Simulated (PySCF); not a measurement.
disilanyl anion (H₅Si₂), SMILES [SiH2-][SiH3], charge -1. The structure is a stationary point at PBE-D3(BJ)/def2-SVPD.

These are PBE-D3(BJ)/def2-SVPD run with PySCF values and carry that method's errors.

Harmonic wavenumbers (cm⁻¹): 163, 368, 371, 378, 640, 667, 861, 893, 924, 924, 1876, 1880, 1975, 2015, 2016. Rotational constants (GHz): 48.71, 5.147, 5.122; symmetry number 1.

Question: Work out the zero-point energy and the ideal-gas rigid-rotor harmonic-oscillator thermochemistry at 298.15 K and 1 atm.

Answer: ZPE = ½ Σ hcν = ½ × 15953 cm⁻¹ = 22.81 kcal/mol. H − E(el) = 26.51 kcal/mol. Entropy in cal/(mol K): translation 38.25, rotation 23.04, vibration 7.03, total 68.33. G − E(el) = 6.13 kcal/mol. Cp = 18.34 cal/(mol K).
